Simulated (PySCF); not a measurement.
Gas-phase reaction: 2 CH2Cl ⇌ CH2Cl2 + CH2

Energies from PySCF, thermal terms from the rigid-rotor harmonic-oscillator model, ideal gas at 1 bar. † marks an energy on the PBE0/def2-TZVP geometry and frequencies; other levels use their own. MP2 freezes the core. 6-31G* has spherical d functions here. Open shells (unrestricted): CH2Cl (multiplicity 2), CH2 (multiplicity 3); the rest are closed-shell singlets. CH2Cl: computed as isolated molecules; such fragments, hydroxides, amides, oligomers or adducts are transient or little studied in the gas. MP2 isn't extrapolated to the basis-set limit. Warning, point group unlike the PBE0 one: CH2Cl (HF/6-31G*).

MP2/def2-SVP† gives ΔH°(298 K) = 45 kJ.

**Question.** What do HF/6-31G*, M06-2X/def2-TZVP†, PBE/def2-SVP give?

**Answer.** HF/6-31G*: 43 kJ; M06-2X/def2-TZVP†: 57 kJ; PBE/def2-SVP: 84 kJ. For scale, ΔH°(298 K) is 45 kJ at this level, 70 kJ at ωB97M-V/def2-TZVP†, and runs from 42 to 144 kJ over the 20 levels computed.
